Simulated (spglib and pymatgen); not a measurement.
**PPd$_{3}$ in Pnma**

Space group Pnma (No. 62); a = 6.0174 Å, b = 7.4671 Å, c = 5.2304 Å, α = β = γ = 90.00°

```
atom  site  symmetry       x       y       z
----  ----  --------  ------  ------  ------
P       4c       .m.  0.3813  0.2500  0.0407
Pd      4c       .m.  0.0276  0.2500  0.8690
Pd      8d         1  0.1733  0.0634  0.3352
```

In the conventional cell, repeated periodically, the P atom at (0.3813, 0.2500, 0.0407) of the first cell is replaced by Sc; no atom relaxes.

**Question.** What space group results, and how do the sites split?

**Answer.** Monoclinic, point group m (order 2, from 8), Pearson symbol mP16. Sites in one of the equivalent settings:

Space group Pm (No. 6); a = 5.2304 Å, b = 7.4671 Å, c = 6.0174 Å, α = β = γ = 90.00°

| atom | site | symmetry | x | y | z |
|---|---|---|---|---|---|
| P | 1b | m | 0.4593 | 0.5000 | 0.8814 |
| P | 1a | m | 0.5407 | 0.0000 | 0.1187 |
| P | 1a | m | 0.9593 | 0.0000 | 0.6187 |
| Sc | 1b | m | 0.0407 | 0.5000 | 0.3813 |
| Pd | 1b | m | 0.8690 | 0.5000 | 0.0276 |
| Pd | 1a | m | 0.1310 | 0.0000 | 0.9724 |
| Pd | 1a | m | 0.3690 | 0.0000 | 0.4724 |
| Pd | 1b | m | 0.6310 | 0.5000 | 0.5276 |
| Pd | 2c | 1 | 0.3352 | 0.3134 | 0.1733 |
| Pd | 2c | 1 | 0.6649 | 0.1866 | 0.8267 |
| Pd | 2c | 1 | 0.8352 | 0.1866 | 0.3267 |
| Pd | 2c | 1 | 0.1649 | 0.3134 | 0.6733 |

Structure: Materials Project mp-19879, relaxed with DFT. Analysis: spglib and pymatgen, 0.01 Å.
